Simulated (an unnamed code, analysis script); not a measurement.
## CrPdO2: E(q) by the generalised Bloch theorem

Spirals are solved in the crystal's own cell at each q. What do they say of the order in CrPdO2?

Program: the unnamed code. Level of theory: PBEsol with U = 3.5 eV on Cr d (ortho-atomic projectors), PAW set soft_1 (files made for PBE). Results are calculated unless marked as measured.

Experimental background.

“Magnetic structure of the conductive triangular-lattice antiferromagnet PdCrO2” (2014, arxiv:1403.2804) reports for PdCrO2, delafossite, by single-crystal neutron diffraction, magnetic refinement (NaCl-flux-grown single crystal, zero field, 2 K): moment (ordered moment per Cr, 120-degree structure models (3) and (4)) 2.2 μB [model-dependent refined moment; no uncertainty given; coplanar and non-coplanar models …].

### 1. Starting point

Symmetry: R-3m, No. 166, trigonal system. The conventional cell has a = 2.944 Å, b = 2.944 Å, c = 18.058 Å, α = 90.00°, β = 90.00°, γ = 120.00°. Nearest to Cr lie 6 O at 1.97 Å. Nearest to Pd lie 2 O at 2.01 Å. O has 3 Cr at 1.97 Å and 1 Pd at 2.01 Å nearest. Farther neighbours and most contacts between anions are not listed.

The cell comes from the Materials Project, a database of computed structures, and the real compound, where it exists, may take another one.

### 2. Two spin channels first

A collinear run comes first: it shows whether moments survive, and how large they are.

Input file input.yaml:

```yaml
crystal:
  lattice:
    - [1.4720562901, 0.8498920953, 6.0193976397]
    - [-1.4720562901, 0.8498920953, 6.0193976397]
    - [0.0, -1.6997841907, 6.0193976397]
  atoms:
    - { symbol: Cr, position: [0.5, 0.5, 0.5], spin: 3.0 }
    - { symbol: Pd, position: [0.0, 0.0, 0.0] }
    - { symbol: O, position: [0.88867409, 0.88867409, 0.88867409] }
    - { symbol: O, position: [0.11132591, 0.11132591, 0.11132591] }
magnetization:
  spin_polarized: true
kpoints:
  mp_grid: { grid: [10, 10, 10] }
hamiltonian:
  xc: pbesol
  hubbard:
    projectors: ortho-atomic
    sites: [{ species: Cr, l: d, u_eff: 3.5 }]
  pseudopotentials: { kind: paw, paw: { folder: soft_1 }, xc_functional: pbe }
scf:
  occupations: { method: fermi_dirac, width: 0.05 }
  max_iter: 120
  convergence: { dr2_threshold: 1.0e-08 }
output:
  write_density: true
  write_potential: true
  elf: true
  volumetric_format: npy
```

Run with:

```console
$ dft run input.yaml --threads 2 --pin off --max-ram 5632MiB --backend cpu --events-out ev --progress --plain --runs-dir out
```

Numbers of over 12 decimals in the logs are rounded to 6 here.

What it wrote:

```text
basis.fft_grid_basis auto: the FFT boxes are laid along the combinations [[1, -1, 0], [0, 1, 0], [0, -1, 1]] of the cell's own vectors, 2.944, 6.255 and 2.944 Å long. The dense box has 20×45×20 points. Along the cell's own vectors, as sized, it would have 45×45×45, 5.06 times as many. Of the 12 symmetry operations that the crystal satisfies within crystal.symmetry.tolerance (time reversal apart; of a slab, those that [...]
Engine: dft, aarch64-unknown-linux-gnu
Pseudopotentials: kind: paw
Pseudopotential: Cr, paw, valence charge 14, recommended cutoff 420 eV (normal), soft_1/Cr.paw
Pseudopotential: Pd, paw, valence charge 18, recommended cutoff 420 eV (normal), soft_1/Pd.paw
Pseudopotential: O, paw, valence charge 6, recommended cutoff 420 eV (normal), soft_1/O.paw
Functional definition: PBEsol
  exchange = pbesol_x
  correlation = pbesol_c
Crystal: 4 atoms, lattice volume = 45.185 Å³
Basis set: ecut = 420 eV, 885 PW (Γ), FFT grids on a1−a2, a2, −a2+a3
Bands: 29, of which v1, the nominal top of the filled ones, is band 22 counted from 1 (21 counted from 0)
Symmetry: 12 space group operations
Space group: R-3m (ITA 166), of the structure as read, at distance tolerance 3.6e-5 Å
Magnetic group: BNS 166.97 (UNI 1327), of the structure as read, at distance tolerance 3.6e-5 Å
k-points: 116 of 1000
Non-local potential: Cr, projectors of the file, l = 0: 3, l = 1: 2, l = 2: 3, l = 3: 1
Non-local potential: Pd, projectors of the file, l = 0: 2, l = 1: 2, l = 2: 2, l = 3: 1
Non-local potential: O, projectors of the file, l = 0: 2, l = 1: 2, l = 2: 1
PAW form: soft (Blöchl's): semilocal exchange-correlation on the pseudo side does not see the compensation charge
PAW frozen core: Cr, regenerated for the run's functional, and the local potential with it (the file was generated under x = pbe(κ = 0.804, μ = 0.219515), c = pbe(β = 0.066725))
PAW frozen core: Pd, regenerated for the run's functional, and the local potential with it (the file was generated under x = pbe(κ = 0.804, μ = 0.219515), c = pbe(β = 0.066725))
PAW frozen core: O, regenerated for the run's functional, and the local potential with it (the file was generated under x = pbe(κ = 0.804, μ = 0.219515), c = pbe(β = 0.066725))
PAW one-centre angular grid: Cr, 590 points (default); XC on 64 Gauss nodes
PAW one-centre angular grid: Pd, 590 points (default); XC on 64 Gauss nodes
PAW one-centre angular grid: O, 110 points (default); XC on 64 Gauss nodes
Initial density: superposition of atomic densities (chi_scale 0.1, normalization cell, long waves kept (reshape's long-wave potential 0.22 eV rms))
Starting moments: Σ|m| = 3 μB on 1 of 4 sites
Initial wavefunctions: pseudopotential atomic-orbital guess
Functional: x = pbesol(κ = 0.804, μ = 0.123457), c = pbesol(β = 0.046)
SCF iter   1: F=—  HF=-11375.780364 eV  |F-HF|=—  |Δ(HF+E_count)|=         —  Δρ=8.43e-2 (↑8.43e-2 ↓6.46e-2)  dr2=1.47e1  dr2_m=3.37e-1  M=3.289 μB ∫|m|=3.787 μB  β_m=1.00  ethr=3.10e-3  ⟨swp⟩=5.5  Hψ=24321  notcnv=0
preconditioner: auto → Kerker (q_TF=auto, 2.716 Å⁻¹)  [metal: Δε(μ)=0.026 eV  Ē_g=10.579 eV  σ=0.050 eV  W_gap=0.13  n_scr=16 (ndim 8)  ℏωp=29.2 eV  f_vac=0.000  D(μ)=1.78/eV (n_scr^D=16)]
spin=Collinear: Kerker preconditioning applied to the charge; magnetization (m = ρ↑ − ρ↓) channel mixes plain (no charge-response kernel on spin).
SCF iter   2: F=—  HF=-11375.226956 eV  |F-HF|=—  |Δ(HF+E_count)|=   5.53e-1  Δρ=4.81e-2 (↑4.81e-2 ↓2.87e-2)  dr2=1.14e0  dr2_m=2.06e-1  M=2.863 μB ∫|m|=3.492 μB  β_m=0.30  ethr=3.10e-3  ⟨swp⟩=2.6  Hψ=13764  notcnv=0  defer=179
SCF iter   3: F=—  HF=-11375.461998 eV  |F-HF|=—  |Δ(HF+E_count)|=   2.35e-1  Δρ=3.18e-2 (↑3.18e-2 ↓1.93e-2)  dr2=4.38e-1  dr2_m=9.82e-2  M=2.862 μB ∫|m|=3.463 μB  β_m=0.30  ethr=2.60e-3  ⟨swp⟩=2.0  Hψ=9827  notcnv=0  defer=255
SCF iter   4: F=—  HF=-11375.587277 eV  |F-HF|=—  |Δ(HF+E_count)|=   1.25e-1  Δρ=1.19e-2 (↑1.19e-2 ↓1.10e-2)  dr2=4.43e-2  dr2_m=3.48e-2  M=2.862 μB ∫|m|=3.454 μB  β_m=1.00  ethr=9.95e-4  ⟨swp⟩=2.5  Hψ=11470  notcnv=0  defer=268
SCF iter   5: F=—  HF=-11375.694869 eV  |F-HF|=—  |Δ(HF+E_count)|=   1.08e-1  Δρ=7.74e-3 (↑7.74e-3 ↓2.92e-3)  dr2=3.90e-2  dr2_m=4.16e-3  M=2.849 μB ∫|m|=3.397 μB  β_m=0.30  ethr=1.01e-4  ⟨swp⟩=2.0  Hψ=14587  notcnv=0  defer=297
SCF iter   6: F=—  HF=-11375.743286 eV  |F-HF|=—  |Δ(HF+E_count)|=   4.84e-2  Δρ=4.66e-3 (↑4.66e-3 ↓2.16e-3)  dr2=1.05e-2  dr2_m=2.53e-3  M=2.853 μB ∫|m|=3.376 μB  β_m=0.30  ethr=8.87e-5  ⟨swp⟩=2.1  Hψ=8709  notcnv=0  defer=297
Mixer restart at iter 6: flushing history
spin-set hold released at iteration 6 (site moments contracting): the magnetisation degrees of freedom join the quasi-Newton model from the next iteration; the mixer history was flushed
SCF iter   7: F=—  HF=-11375.772182 eV  |F-HF|=—  |Δ(HF+E_count)|=   2.89e-2  Δρ=3.86e-3 (↑3.86e-3 ↓1.87e-3)  dr2=5.14e-3  dr2_m=2.41e-3  M=2.855 μB ∫|m|=3.355 μB  β_m=0.65  ethr=2.38e-5  ⟨swp⟩=1.5  Hψ=6768  notcnv=0  defer=297
SCF iter   8: F=—  HF=-11375.810766 eV  |F-HF|=—  |Δ(HF+E_count)|=   3.86e-2  Δρ=2.07e-3 (↑2.07e-3 ↓1.28e-3)  dr2=6.17e-4  dr2_m=1.11e-3  M=2.860 μB ∫|m|=3.271 μB  β_m=0.82  ethr=1.17e-5  ⟨swp⟩=2.2  Hψ=11308  notcnv=0  defer=297
SCF iter   9: F=—  HF=-11375.811628 eV  |F-HF|=—  |Δ(HF+E_count)|=   8.62e-4  Δρ=1.08e-3 (↑5.87e-4 ↓1.08e-3)  dr2=7.82e-4  dr2_m=8.39e-5  M=2.863 μB ∫|m|=3.251 μB  β_m=0.80  ethr=1.40e-6  ⟨swp⟩=2.0  Hψ=12889  notcnv=0  defer=297
SCF iter  10: F=—  HF=-11375.811564 eV  |F-HF|=—  |Δ(HF+E_count)|=   6.38e-5  Δρ=2.37e-4 (↑2.37e-4 ↓9.43e-5)  dr2=1.19e-5  dr2_m=8.81e-6  M=2.863 μB ∫|m|=3.242 μB  β_m=0.85  ethr=1.40e-6  ⟨swp⟩=2.0  Hψ=11374  notcnv=0  defer=297
SCF iter  11: F=—  HF=-11375.811565 eV  |F-HF|=—  |Δ(HF+E_count)|=   1.45e-6  Δρ=6.17e-5 (↑5.86e-5 ↓6.17e-5)  dr2=4.47e-6  dr2_m=4.28e-7  M=2.863 μB ∫|m|=3.240 μB  β_m=0.80  ethr=2.70e-8  ⟨swp⟩=2.0  Hψ=11255  notcnv=0  defer=297
SCF iter  12: F=—  HF=-11375.811565 eV  |F-HF|=—  |Δ(HF+E_count)|=   5.38e-7  Δρ=2.17e-5 (↑2.17e-5 ↓1.51e-5)  dr2=2.08e-7  dr2_m=7.55e-8  M=2.864 μB ∫|m|=3.240 μB  β_m=0.86  ethr=1.02e-8  ⟨swp⟩=2.0  Hψ=11112  notcnv=0  defer=297
SCF iter  13: F=—  HF=-11375.811565 eV  |F-HF|=—  |Δ(HF+E_count)|=   7.31e-8  Δρ=7.77e-6 (↑7.77e-6 ↓5.91e-6)  dr2=3.97e-8  dr2_m=8.02e-9  M=2.864 μB ∫|m|=3.240 μB  β_m=0.91  ethr=4.73e-10  ⟨swp⟩=2.5  Hψ=10934  notcnv=0  defer=297
SCF iter  14: F=-11375.811565 eV  HF=-11375.811565 eV  |F-HF|=5.57e-10  |Δ(HF+E_count)|=   1.79e-9  Δρ=2.39e-6 (↑2.39e-6 ↓1.61e-6)  dr2=3.57e-9  dr2_m=5.41e-10  M=2.864 μB ∫|m|=3.240 μB  ethr=2.27e-11  ⟨swp⟩=6.8  Hψ=16680  notcnv=0
SCF 1 converged in 14 iterations: F = -11375.811565 eV  dr2 = 3.57e-9
  greatest PAW one-centre occupation: 1.000 electrons in one spin orbital (limit 2), on the Cr atom at site 0 (counted from 0), in its partial waves of l = 0
SCF converged after 14 iterations
Magnetization: 2.8636 μB (23.4318 up, 20.5682 down)
Absolute magnetization: 3.2402 μB (∫|ρ↑−ρ↓|, with the PAW one-centre terms)
Spin contamination: 0.1620 ħ² per cell (⟨S²⟩ above its minimum at these occupations)
Per-site moments (μB) at R_I (Å): [(2.445230, 0.813365), (-0.064188, 0.829267), (-0.041536, 0.813365), (-0.041536, 0.813365)]
Free energy (F): -11375.811565 eV
Harris-Foulkes:  -11375.811565 eV  (|F-HF|=5.57e-10)
Internal energy: -11375.802566 eV  (E = F + TS)
E sigma→0 (E₀):  -11375.807065 eV
Entropy (-TS):   -0.008999 eV (-2.250 meV/atom)
Fermi energy:    13.363528 eV
--- Per-component energies (eV) ---
  E_band       = -441.706309
  E_kinetic    = 1081.674048
  E_local      = -4201.391800  (includes V_loc(G=0)·N_el)
  E_nonlocal   = 527.010028
  E_hartree    = 1718.672822
  E_xc         = -391.225343
  E_vxc        = -499.399668  (∫ρ·V_xc dr)
  E_hubbard    = 1.976956  (on-site DFT+U / exact-exchange correction)
  E_vhub       = -3.784887  (the Hubbard potential's part of the band-sum identity)
  E_paw        = -5251.226361  (= ΣΔE_a)
  E_vpaw       = -783.161476  (= ΣTr[D̂ρ^β])
  E_aug_tail   = 0.002756  (compensation charges beyond the density's cutoff)
  E_ewald      = -4861.828773
  E_core_change = 0.533101  (= ΣΔE_core)
  E_smearing   = -0.008999  (= −TS)
  E_closure    = 0.000000  (closes the sum)
  Σ components = -11375.811565   (vs F -11375.811565, Δ=0.00e0)
--- Band table (eV; the first three rows and the last of 232) ---
  k-point 0 ↑: bands = [... 18 lower, 10.8629, 11.1869, 11.1869, 11.7400, 12.1122, 12.1122, 16.2143, 16.6818, ... 3 higher]
  k-point 1 ↑: bands = [... 18 lower, 11.1164, 11.1470, 11.3323, 11.7708, 12.0280, 12.2234, 16.3077, 16.4970, ... 3 higher]
  k-point 2 ↑: bands = [... 18 lower, 11.2132, 11.2477, 11.7436, 11.8258, 12.0290, 12.4495, 15.9515, 16.5015, ... 3 higher]
  k-point 115 ↓: bands = [... 18 lower, 11.0992, 12.7688, 12.7688, 16.4979, 16.4979, 17.1795, 17.5021, 18.2427, ... 3 higher]
Occupation matrices written to <dir>
```

Run time: 15 s. Hardware: 2 threads of Arm Neoverse V1, shared host; peak memory 0.53 GiB.

Spin moment in the atom's sphere by atom:

```tsv
atom	spin moment in the atom's sphere (μB)
Cr1	2.45
Pd2	-0.06
O3	-0.04
O4	-0.04
```

Tables count atoms from 1; parts of the log count from 0.

The run ends ferromagnetic, with a net moment of 2.86 μB a cell. With one Cr atom carrying the moment, parallel order of its images is forced by the cell, not found.

Spin density in the ac plane of the conventional cell at fractional y = 0.000, with atoms of Cr and Pd and O within 0.2 Å of it.

Ten even steps from '_' (-0.1 e/Å³) to '@' (2.9 e/Å³), each cell a mean:
```
____________________________
____________________________
____________________________
______________..____________
____________________________
____________________________
____________________________
____________________________
____________________________
____________________________
..__________________________
@@##==..______________::==%%
##++::..______________..--++
____________________________
____________________________
____________________________
____________________________
____________________________
____________________________
____________________________
____________________________
____________________________
____________________________
____________________________
```
Columns run along a (2.9 Å), rows up along c (18.1 Å), edges of the conventional cell, whose origin can differ from the input's. Atoms in or near the plane, at fractional coordinates: Cr at (0.00, 0.50), Pd at (0.00, 0.00), O at (0.00, 0.89), O at (0.00, 0.11).

Valence density in the ac plane of the conventional cell at fractional y = 0.000, with atoms of Cr and Pd and O within 0.2 Å of it. It is the smooth field of the valence electrons, not physical close to the nuclei.

Ten steps, logarithmic in the rise over the least value, from '_' (0 e/Å³) to '@' (14 e/Å³), each cell a mean:
```
%%%%##**--::......::==**%%%%
++====::....______..::--====
%%%%**++--::......::--++##%%
++++==--::::------::::--==++
____....::--------::::....__
______....::------::..______
________......::......______
......::::--======--::......
____....::----==----::....__
________..............______
----::::::::----::::::::::--
@@@@%%++--::::::::::--**%%@@
@@%%##++--::::::::::--++##%%
........::::::::::::........
________..............______
......::::--======--::......
____....::----==----::....__
________............________
______..::::------::....____
........::::------::::......
****++==--::::::::::--==++**
%%##**==--....__..::--++**##
++====--....______..::--====
@@@@%%**==::......--++##%%@@
```
Columns run along a (2.9 Å), rows up along c (18.1 Å), edges of the conventional cell, whose origin can differ from the input's. Atoms in or near the plane, at fractional coordinates: Cr at (0.00, 0.50), Pd at (0.00, 0.00), O at (0.00, 0.89), O at (0.00, 0.11).

ELF in the ac plane of the conventional cell at fractional y = 0.000, with atoms of Cr and Pd and O within 0.2 Å of it. It is the smooth field of the valence electrons, not physical close to the nuclei.

Ten even steps from '_' (0.02) to '@' (0.78), each cell a mean:
```
----====--::....::::==++==--
****++==::..______..--==++**
**%%@@@@##--..__..==%%@@@@##
####**==::..::::::..--++**##
______..::::------::....____
______::--++**##**++--..____
______......::::::....______
....::::----======--::::::..
......::::----------::::....
______....::::::::::..______
::::..::--++######++--....::
@@%%**==::::::--::::::==##@@
%%##++--::--======::::--++##
........--++**##**++--......
______......::::::......____
....::::::--======--::::::..
......::::----------::::....
________..::::--::::..______
______::==++**##**++--..____
..........::::::::::........
##%%%%**==::::::..::==##%%%%
##%%@@@@**--..__..==##@@@@%%
======--::..______..::--====
----==++==::::::::--==++==--
```
Columns run along a (2.9 Å), rows up along c (18.1 Å), edges of the conventional cell, whose origin can differ from the input's. Atoms in or near the plane, at fractional coordinates: Cr at (0.00, 0.50), Pd at (0.00, 0.00), O at (0.00, 0.89), O at (0.00, 0.11).

### 3. The same state on a denser mesh

Levels at the Fermi energy are partly filled, so moments and energy differences can hang on the k-mesh, and the state is solved again on a denser one.

input.yaml, the sections that differ from step 2:

```yaml
crystal:
  lattice:
    - [1.4720562901, 0.8498920953, 6.0193976397]
    - [-1.4720562901, 0.8498920953, 6.0193976397]
    - [0.0, -1.6997841907, 6.0193976397]
  atoms:
    - { symbol: Cr, position: [0.5, 0.5, 0.5], spin: 2.45 }
    - { symbol: Pd, position: [0.0, 0.0, 0.0] }
    - { symbol: O, position: [0.88867409, 0.88867409, 0.88867409] }
    - { symbol: O, position: [0.11132591, 0.11132591, 0.11132591] }
kpoints:
  mp_grid: { grid: [15, 15, 15] }
basis:
  ecutwfc: 420.0
checkpoint:
  read: start
  write: ck
  compress: false
  write_wavefunctions: false
  write_every: 100000
# magnetization, hamiltonian, scf: as in step 2
# output: removed
```

Run with:

```console
$ dft run input.yaml --threads 4 --pin off --max-ram 11264MiB --backend cpu --events-out ev --progress --plain --runs-dir out
```

What it wrote:

```text
[...]
Absolute magnetization: 3.1923 μB (∫|ρ↑−ρ↓|, with the PAW one-centre terms)
[...]
Per-site moments (μB) at R_I (Å): [(2.446225, 0.813365), (-0.023079, 0.829267), (-0.039017, 0.813365), (-0.039017, 0.813365)]
Free energy (F): -11375.822237 eV
[...]
Internal energy: -11375.815151 eV  (E = F + TS)
E sigma→0 (E₀):  -11375.818694 eV
Entropy (-TS):   -0.007086 eV (-1.771 meV/atom)
Fermi energy:    13.362910 eV
[...]
Occupation matrices written to <dir>
[key lines of the parts left out:]
SCF converged after 8 iterations
Magnetization: 2.9269 μB (23.4634 up, 20.5366 down)
```

Elapsed: 12 s, on 4 threads; peak memory 0.92 GiB; 46 s of CPU time.

Spin moment in the atom's sphere by atom:

```tsv
atom	spin moment in the atom's sphere (μB)
Cr1	2.45
Pd2	-0.02
O3	-0.04
O4	-0.04
```

The run ends ferromagnetic, with a net moment of 2.93 μB a cell, against 2.86 μB on the first mesh.

Each spiral starts from these moments, tilted 90° from the rotation axis z (a flat spiral), and is free to relax. Spin–orbit coupling is switched off, so the energy does not depend on how the axis lies in the crystal. The folder named start holds the saved collinear state, from which each run begins.

The runs on spinors take the mesh 12×12×12.

(Continued in part 2 of 2.)

[Logs and program files are shortened in this print: banners, set-up blocks, solver, clock and traceback lines can be left out without a mark of their own.]

[Logs are printed without paths, hosts, clocks, repeated set-up lines and the standing remarks that a program may print on its own settings, such as how far it seeks lower states.]

[Hosts, paths, dates, database ids (printed as entryN), source tags and the programs' standing remarks are cut or masked in the printed files.]
